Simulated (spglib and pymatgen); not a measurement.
**LiMnF₃: a form to analyse**

```cif
data_F6Li2Mn2
_chemical_formula_sum 'Li2 Mn2 F6'
_space_group_name_H-M_alt 'P6322'
_space_group_IT_number 182
_space_group_name_Hall 'P 6c 2c'
_cell_length_a 5.20247
_cell_length_b 5.20247
_cell_length_c 4.86105
_cell_angle_alpha 90.000
_cell_angle_beta 90.000
_cell_angle_gamma 120.000
loop_
_atom_site_label
_atom_site_type_symbol
_atom_site_symmetry_multiplicity
_atom_site_Wyckoff_symbol
_atom_site_fract_x
_atom_site_fract_y
_atom_site_fract_z
_atom_site_occupancy
Li1 Li 2 b 0.00000 0.00000 0.25000 1
Mn1 Mn 2 d 0.66667 0.33333 0.25000 1
F1 F 6 g 0.31110 0.31110 0.00000 1
```

Problem. Compute the powder pattern for neutron radiation (λ = 1.5401 Å).

Solution. Simulated powder pattern, neutron, λ = 1.5401 Å (kinematic, ideal powder, no thermal factors, coherent scattering alone; the 30 strongest lines at most, above 1 %, up to 2θ = 90°):

| 2θ (°) | I/Imax (%) | hkl |
|---|---|---|
| 19.68 | 1.7 | (1 0 -1 0) |
| 26.95 | 10 | (1 0 -1 1) |
| 34.44 | 59 | (1 1 -2 0) |
| 36.94 | 46 | (0002) |
| 39.24 | 100 | (1 1 -2 1) |
| 39.98 | 1.5 | (2 0 -2 0) |
| 44.27 | 4.1 | (2 0 -2 1) |
| 51.39 | 2.2 | (1 1 -2 2) |
| 55.56 | 1.6 | (2 0 -2 2) |
| 57.26 | 12 | (2 1 -3 1) |
| 60.67 | 2.4 | (1 0 -1 3) |
| 61.69 | 12 | (3 0 -3 0) |
| 68.10 | 41 | (1 1 -2 3) |
| 71.66 | 1.9 | (2 0 -2 3) |
| 72.61 | 17 | (2 2 -4 0) |
| 74.13 | 82 | (3 0 -3 2) |
| 75.60 | 31 | (2 2 -4 1) |
| 76.08 | 1.8 | (3 1 -4 0) |
| 78.64 | 3.5 | (0004) |
| 79.03 | 5.8 | (3 1 -4 1) |
| 81.99 | 7.4 | (2 1 -3 3) |
| 86.26 | 2.7 | (4 0 -4 0) |
| 87.72 | 3.2 | (3 1 -4 2) |
| 88.76 | 28 | (1 1 -2 4) |
| 89.14 | 1.5 | (4 0 -4 1) |

Structure: Materials Project mp-754676, relaxed with DFT. Analysis: spglib and pymatgen, 0.01 Å.
